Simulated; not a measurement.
Consider the energy of the reaction as written. Reaction: S (Fddd) + Mo (bcc) + 1/2 H2 (gas) → cell A. The sign is products less reactants.

Cell A: a sheet of composition MoHS, 3 atoms, hexagonal cell of 2.98 Å (7.7 Å²), symmetry P3m1 within 0.02 Å, 2.7 Å thick under 16 Å of vacuum, in-plane vectors relaxed; planes from bottom to top: H | Mo | S, its two faces unlike (dipole correction applied); a model cell; partly filled levels (a metallic host or states in the gap) with PBE; spin state with PBE: no moments, k-point mesh 18×18×1.
```
CELL_PARAMETERS angstrom
      2.97884     0.00000     0.00000
     -1.48942     2.57976     0.00000
      0.00000     0.00000    18.53000
ATOMIC_POSITIONS crystal
  H  0.66667 0.33333 0.42751
  Mo 0.00000 0.00000 0.48439
  S  0.66667 0.33333 0.57110
```

Reference: S (Fddd), 32 atoms in the cell, k-point mesh 4×4×4 on the run's own vectors. Conventional cell: a = 10.325 Å, b = 12.697 Å, c = 24.379 Å, α = β = γ = 90.00°.

Reference: Mo (bcc, Im-3m), 1 atom in the cell; spin state with PBE: run without spin, k-point mesh 26×26×26 on the run's own vectors. Conventional cell: a = 3.131 Å, b = 3.131 Å, c = 3.131 Å, α = 90.00°, β = 90.00°, γ = 90.00°.

Reference: an isolated H2 molecule (singlet) in a box of 11 × 11 × 13 Å.

All numbers come from an electronic-structure code, plane waves with PAW, its PAW set soft_1, cutoff 420 eV, 500 eV for r2SCAN. The structures are at rest with PBE+D3(BJ); other levels are single points on them. Neutral cells; Fermi-Dirac smearing of at most 0.10 eV in the solids, energies taken to zero width. The lattices are those relaxed with PBE+D3(BJ), so at other levels the solids can be strained, which adds to the spread. Larger cells are relaxed from a start prepared with the learned potential CHGNet, on a coarser mesh till forces fall under 0.03 eV/Å, which some starts already meet. A dispersion term (D3(BJ), or D4 for r2SCAN) was computed beside these levels and is taken off wherever the name lacks it. Space groups of crystals are read within 0.01 Å. No zero-point or thermal terms. No structure search was made; lower ones may exist. The d electrons get no Hubbard U. Cell A has symmetry P3m1 within 0.02 Å and got no random move, so less symmetric positions, which may lie lower, weren't tried.

Question: What value does r2SCAN+D4 give?

Answer: -0.33 eV, for S (Fddd) + Mo (bcc) + 1/2 H2 (gas) → cell A.

Question: List the value at the remaining levels and say how far they part.

Answer: 
| Level | value (eV) | less r2SCAN+D4 |
|---|---|---|
| PBE | -0.43 | -0.10 |
| PBE+D3(BJ) | -0.13 | 0.20 |
| r2SCAN | -0.41 | -0.08 |

The levels shown span 0.30 eV, from PBE (-0.43) to PBE+D3(BJ) (-0.13).
